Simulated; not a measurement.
# Direct or indirect: RbSiI3 (R3m)

Space group R3m:H (No. 160). a = 8.273 Å, b = 8.273 Å, c = 11.434 Å, α = 90.00°, β = 90.00°, γ = 120.00°
| atom | site | symmetry | x | y | z |
| --- | --- | --- | --- | --- | --- |
| I | 9b | .m | 0.6573 | 0.8287 | 0.3224 |
| Rb | 3a | 3m | 0.3333 | 0.6667 | 0.7211 |
| Si | 3a | 3m | 0.3333 | 0.6667 | 0.2072 |

Method: PBE, independent particles, without spin-orbit coupling, line width 0.1 eV (Gaussian). The band structure gives a fundamental gap of 0.74 eV. The spectrum of vertical transitions near the edge:

```json
{"E (eV)": "0.24", "Im ε, E ∥ xy": "0.00", "Im ε, E ∥ z": "0.00"}
{"E (eV)": "0.36", "Im ε, E ∥ xy": "0.00", "Im ε, E ∥ z": "0.00"}
{"E (eV)": "0.48", "Im ε, E ∥ xy": "0.00", "Im ε, E ∥ z": "0.00"}
{"E (eV)": "0.60", "Im ε, E ∥ xy": "0.00", "Im ε, E ∥ z": "0.02"}
{"E (eV)": "0.72", "Im ε, E ∥ xy": "0.01", "Im ε, E ∥ z": "0.45"}
{"E (eV)": "0.84", "Im ε, E ∥ xy": "0.07", "Im ε, E ∥ z": "1.31"}
{"E (eV)": "0.96", "Im ε, E ∥ xy": "0.17", "Im ε, E ∥ z": "1.72"}
{"E (eV)": "1.08", "Im ε, E ∥ xy": "0.32", "Im ε, E ∥ z": "1.87"}
{"E (eV)": "1.20", "Im ε, E ∥ xy": "0.73", "Im ε, E ∥ z": "2.02"}
{"E (eV)": "1.32", "Im ε, E ∥ xy": "1.26", "Im ε, E ∥ z": "2.23"}
{"E (eV)": "1.44", "Im ε, E ∥ xy": "1.68", "Im ε, E ∥ z": "2.52"}
{"E (eV)": "1.56", "Im ε, E ∥ xy": "2.09", "Im ε, E ∥ z": "2.94"}
{"E (eV)": "1.68", "Im ε, E ∥ xy": "2.58", "Im ε, E ∥ z": "3.65"}
{"E (eV)": "1.80", "Im ε, E ∥ xy": "3.27", "Im ε, E ∥ z": "4.86"}
{"E (eV)": "1.92", "Im ε, E ∥ xy": "3.92", "Im ε, E ∥ z": "5.35"}
{"E (eV)": "2.04", "Im ε, E ∥ xy": "4.54", "Im ε, E ∥ z": "4.93"}
{"E (eV)": "2.16", "Im ε, E ∥ xy": "5.36", "Im ε, E ∥ z": "4.53"}
{"E (eV)": "2.28", "Im ε, E ∥ xy": "5.65", "Im ε, E ∥ z": "4.25"}
{"E (eV)": "2.40", "Im ε, E ∥ xy": "5.62", "Im ε, E ∥ z": "4.06"}
```

Question: Is the gap direct or indirect, and about where do vertical transitions set in?

Answer: Direct: the band path has its least direct gap at the fundamental one, 0.74 eV, and the curves rise from there. Lines are broadened by 0.1 eV, which spreads the edge. Along the first axis the transitions at the gap are weak, so the curve there climbs slowly.

Note: cells built here by substitution need not match a known phase.

What the underlying runs cost (PBE, RbSiI3, 5 atoms, k-mesh 4×4×4, cutoff 420 eV), all on 2 threads of Arm Neoverse V1, shared host:

| run | dense mesh | wall time |
| --- | --- | --- |
| cell relaxation | – | 60 s |
| SCF and bands | – | 23 s |
| SCF and optical response | 4×4×4 | 4.4 min |

[Logs are printed without paths, hosts, clocks, repeated set-up lines and the standing remarks that a program may print on its own settings, such as how far it seeks lower states.]
